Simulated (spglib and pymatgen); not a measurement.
Space group Cmcm (No. 63); a = 3.992 Å, b = 13.577 Å, c = 10.140 Å, α = β = γ = 90.00°

| atom | site | symmetry | x | y | z |
|---|---|---|---|---|---|
| Ba | 4c | m2m | 0.0000 | 0.2560 | 0.2500 |
| Er | 4a | 2/m.. | 0.0000 | 0.0000 | 0.0000 |
| Cu | 4c | m2m | 0.0000 | 0.5327 | 0.2500 |
| S | 4c | m2m | 0.0000 | 0.0642 | 0.7500 |
| S | 8f | m.. | 0.0000 | 0.6297 | 0.0617 |

All Ba atoms are moved by 0.15 Å along [110], the rest is kept.

**Question.** Which space group has the crystal after this change?

**Answer.** Monoclinic, point group m (order 2, from 8), Pearson symbol mP12. (No energy is implied.) Sites in one of the equivalent settings:

Space group Pm (No. 6); a = 3.9918 Å, b = 10.1398 Å, c = 7.0757 Å, α = 90.00°, β = 106.38°, γ = 90.00°

| atom | site | symmetry | x | y | z |
|---|---|---|---|---|---|
| Ba | 1b | m | 0.7440 | 0.5000 | 0.5093 |
| Ba | 1a | m | 0.2560 | 0.0000 | 0.5331 |
| Er | 2c | 1 | 0.0000 | 0.2500 | 0.0000 |
| Cu | 1a | m | 0.5327 | 0.0000 | 0.0655 |
| Cu | 1b | m | 0.4673 | 0.5000 | 0.9345 |
| S | 1a | m | 0.9358 | 0.0000 | 0.8716 |
| S | 1b | m | 0.0642 | 0.5000 | 0.1284 |
| S | 2c | 1 | 0.6297 | 0.1883 | 0.2594 |
| S | 2c | 1 | 0.3703 | 0.3117 | 0.7406 |

Coordinates from mp-14969 of the Materials Project (computed, not measured). (spglib and pymatgen; tolerance 0.01 Å.)
